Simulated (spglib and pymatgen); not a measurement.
Space group Amm2 (No. 38); a = 3.494 Å, b = 4.460 Å, c = 5.939 Å, α = β = γ = 90.00°

```
atom  site  symmetry       x       y       z
----  ----  --------  ------  ------  ------
Er      2a       mm2  0.0000  0.0000  0.9913
Co      2b       mm2  0.5000  0.5000  0.1076
C       4e       m..  0.5000  0.1543  0.2984
```

Question: Do the factor-group analysis of the Γ-point phonons.

Answer: Point group mm2, 4 atoms in the primitive cell, 12 modes. Γ = 4A1 + A2 + 3B1 + 4B2. Acoustic: A1 + B1 + B2. IR active: 3A1 + 2B1 + 3B2. Raman active: 3A1 + A2 + 2B1 + 3B2. Silent: none. (Labels as in phonopy's character tables, standard setting.)

Coordinates from mp-13501 of the Materials Project (computed, not measured). Analysis: spglib and pymatgen, 0.01 Å.
